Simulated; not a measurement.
Cartesian coordinates (Å):
```xyz
9

B      1.7839    -0.2155    -0.0969
B      0.1805    -0.4364    -0.0395
B     -1.2995    -0.7493    -0.3289
C     -1.0367     0.6307     0.1936
H      2.5201    -0.8217     0.6187
H      2.2832     0.5387    -0.8752
H     -2.2845    -1.3914    -0.2775
H     -1.8004     1.0122     0.8618
H     -0.3467     1.4326    -0.0561
```
Charge +1, spin multiplicity 2.

The numbers are results of frozen-core CCSD(T)/cc-pVTZ // CAM-B3LYP-D3(BJ)/def2-TZVP run with an electronic-structure code, not measurements. The geometry is that of the parent before the electron was removed.

```
Property                       Result
----------------------  -------------
HF energy               -114.43094 Ha
MP2 correlation energy    -0.42303 Ha
```

Task: Estimate the CCSD correlation energy, the (T) correction, the total energy and the T1 diagnostic.

Result: 
```yaml
CCSD correlation energy: -0.46842 Ha
"(T) correction": -0.02102 Ha
CCSD(T) total energy: -114.92039 Ha
T1 diagnostic: 0.024
```
